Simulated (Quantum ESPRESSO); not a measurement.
## Electric field gradients in CsSc(SO4)2

```yaml
crystal:
  lattice:
    - [5.24677, 0.00000, 0.00000]
    - [-2.62338, 4.54384, 0.00000]
    - [0.00000, 0.00000, 8.87164]
  atoms:
    - { symbol: Cs, position: [0.00000, 0.00000, 0.50000] }
    - { symbol: Sc, position: [0.00000, 0.00000, 0.00000] }
    - { symbol: S, position: [0.33333, 0.66667, 0.20246] }
    - { symbol: S, position: [0.66667, 0.33333, 0.79754] }
    - { symbol: O, position: [0.13768, 0.36235, 0.14419] }
    - { symbol: O, position: [0.63765, 0.77533, 0.14419] }
    - { symbol: O, position: [0.22467, 0.86232, 0.14419] }
    - { symbol: O, position: [0.36235, 0.13768, 0.85581] }
    - { symbol: O, position: [0.77533, 0.63765, 0.85581] }
    - { symbol: O, position: [0.86232, 0.22467, 0.85581] }
    - { symbol: O, position: [0.33333, 0.66667, 0.36684] }
    - { symbol: O, position: [0.66667, 0.33333, 0.63316] }
```
Geometry: a computed entry of the Materials Project; it was not checked against measured cells. It is CsSc(SO4)2 in P321; whether this form has been observed was not checked. Stability against distortions was not tested. Forces on the atoms reach 0.34 eV/Å at this level. The run has no spin polarisation.

Computed: field gradients by PBE PAW (JTH datasets; density from pw.x of a modified build of Quantum ESPRESSO, gradients reconstructed from it by a script), 22.5 Ha, k-mesh 5×5×3 through Γ.

```json
[
 {"site": "Cs (atom 1)", "site symmetry": "32", "Vzz (a.u.)": "0.283", "η_Q": "0.00", "∣C_Q∣ (MHz)": "0.23 (¹³³Cs)"},
 {"site": "Sc (atom 2)", "site symmetry": "32", "Vzz (a.u.)": "-0.051", "η_Q": "0.00", "∣C_Q∣ (MHz)": "2.64 (⁴⁵Sc)"},
 {"site": "S (atoms 3, 4)", "site symmetry": "3", "Vzz (a.u.)": "-0.335", "η_Q": "0.00", "∣C_Q∣ (MHz)": "5.34 (³³S)"},
 {"site": "O1 (atoms 5, 6, 7, 8, 9, 10)", "site symmetry": "1", "Vzz (a.u.)": "1.460", "η_Q": "0.06", "∣C_Q∣ (MHz)": "8.78 (¹⁷O)"},
 {"site": "O2 (atoms 11, 12)", "site symmetry": "3", "Vzz (a.u.)": "1.340", "η_Q": "0.00", "∣C_Q∣ (MHz)": "8.06 (¹⁷O)"}
]
```

Quadrupole moments taken as inputs (sizes, barn, from the tables of PySCF and pymatgen): ¹³³Cs 0.00343, ⁴⁵Sc 0.22, ³³S 0.0678, ¹⁷O 0.0256.

Convention: |Vzz| is the largest principal value, η_Q = (Vxx − Vyy)/Vzz, |C_Q| = |eQVzz/h|. Cores are frozen. Against all-electron runs on small test molecules, this scheme's |Vzz| missed by −11 % on Sc, −3 % on S, −2 to +6 % on O. Cs had no test against all-electron runs. Spin–orbit coupling is left out, a limit on Cs.
